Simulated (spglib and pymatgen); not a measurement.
```cif
data_Ag2Er2Sn2
_chemical_formula_sum 'Er2 Ag2 Sn2'
_space_group_name_H-M_alt 'P63mc'
_space_group_IT_number 186
_space_group_name_Hall 'P 6c -2c'
_cell_length_a 4.67278
_cell_length_b 4.67278
_cell_length_c 7.35590
_cell_angle_alpha 90.000
_cell_angle_beta 90.000
_cell_angle_gamma 120.000
loop_
_atom_site_label
_atom_site_type_symbol
_atom_site_symmetry_multiplicity
_atom_site_Wyckoff_symbol
_atom_site_fract_x
_atom_site_fract_y
_atom_site_fract_z
_atom_site_occupancy
Er1 Er 2 a 0.00000 0.00000 0.24465 1
Ag1 Ag 2 b 0.33333 0.66667 0.06363 1
Sn1 Sn 2 b 0.33333 0.66667 0.46472 1
```

Question: What layers does a cut along (100) meet, and what is the surface unit cell?

Answer: Surface mesh 4.673 Å × 7.356 Å, angle 90.0°, area 34.37 Å². The stacking repeats (up to a lateral shift) every 4.047 Å. Layers (atoms within 0.1 Å grouped), per mesh:

| layer | height (Å) | atoms | gap to next (Å) |
|---|---|---|---|
| 1 | 0.00 | Ag Sn | 1.35 |
| 2 | 1.35 | Er2 | 1.35 |
| 3 | 2.70 | Ag Sn | 1.35 |

Coordinates from mp-569724 of the Materials Project (computed, not measured). Analysis: spglib and pymatgen, 0.01 Å.
